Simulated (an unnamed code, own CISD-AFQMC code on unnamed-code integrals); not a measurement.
CHNSi, SMILES `[C-]#[N+][SiH]` (excited triplet) (charge 0, multiplicity 3). This triplet is an excited state, 1.39 eV above the relaxed singlet at the level composite: frozen-core CCSD(T) with HF/cc-pVQZ and the correlation energy extrapolated as X^-3 from cc-pVTZ and cc-pVQZ, plus CCSDT(Q) minus CCSD(T) in cc-pVDZ // PBE0-D3(BJ)/def2-TZVP (unnamed code).

Cartesian coordinates (Å):
```xyz
4

C      1.7743    -0.7802    -0.1241
N      0.7602    -0.1818    -0.1900
Si    -0.6252     0.8153    -0.3327
H     -1.9094     0.1467    -0.0001
```
Charge 0, spin multiplicity 3.

Frozen-core correlation energies in cc-pVDZ at a geometry from PBE0-D3(BJ)/def2-TZVP, on an HF energy of -381.75322 Ha (<S^2> = 2.02). Wave-function levels are from the unnamed code, the walk from an own CISD-AFQMC code on the unnamed code integrals (time step 0.005/Ha, trial state from CCSD amplitudes, largest double 0.07).

```
level     correlation energy (mHa)
--------  ------------------------
MP2                         -320.0
CCSD                        -345.0
CCSD(T)                     -359.3
CCSDT(Q)                    -361.6
```

Question: What correlation energy does phaseless AFQMC give, and where does it lie among these levels?

Answer: -360.5 ± 0.4 mHa (one standard error). AFQMC minus each level: MP2 -40.5 mHa, CCSD -15.5 mHa, CCSD(T) -1.1 mHa, CCSDT(Q) +1.1 mHa.
